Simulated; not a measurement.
Reaction: C4H8 (but-1-ene, SMILES C=CCC) → C2H3 (SMILES [CH]=C, doublet) + C2H5 (SMILES C[CH2], doublet) (the C-C bond breaks)
Each species at its own B3LYP-D3(BJ)/def2-TZVP minimum, one conformer.

Total energies in hartree. Radicals and triplets start from unrestricted determinants; spin-orbit coupling is neglected. Correlated methods leave the cores frozen. No relativity. The UHF reference of C2H3 ([CH]=C, doublet) is spin-contaminated (<S^2> up to 0.19 over the pure value in the sets run).

| species | HF/cc-pVTZ | CCSD(T)/cc-pVTZ | HF/cc-pVQZ | CCSD(T)/cc-pVQZ | CCSD(T)/cc-pVDZ | CCSDT(Q)/cc-pVDZ |
|---|---|---|---|---|---|---|
| 1: C4H8 (SMILES C=CCC) | -156.16405 | -156.92162 | -156.17416 | -156.96786 | -156.75417 | -156.75635 |
| 2: C2H3 (SMILES C=[CH], doublet) | -77.41972 | -77.75200 | -77.42479 | -77.77372 | -77.67385 | -77.67568 |
| 3: C2H5 (SMILES C[CH2], doublet) | -78.62785 | -79.00245 | -78.63306 | -79.02569 | -78.91562 | -78.91668 |

Task: Work out the bond dissociation energy (electronic) in kcal/mol: take Hartree-Fock from cc-pVQZ, extrapolate the CCSD(T) correlation energy as X^-3 (X = 3, 4), and add CCSDT(Q) - CCSD(T) in cc-pVDZ. 1 hartree = 627.51 kcal/mol.

Result: 
Species 1: correlation (64·(-0.79370) - 27·(-0.75757))/37 = -0.82007; step -0.00218; E1 = -156.17416 + (-0.82007) + (-0.00218) = -156.99641
Species 2: correlation (64·(-0.34893) - 27·(-0.33228))/37 = -0.36108; step -0.00183; E2 = -77.42479 + (-0.36108) + (-0.00183) = -77.78770
Species 3: correlation (64·(-0.39263) - 27·(-0.37460))/37 = -0.40579; step -0.00106; E3 = -78.63306 + (-0.40579) + (-0.00106) = -79.03991
-1·E1 +1·E2 +1·E3 = 0.16880 hartree = 105.9 kcal/mol.
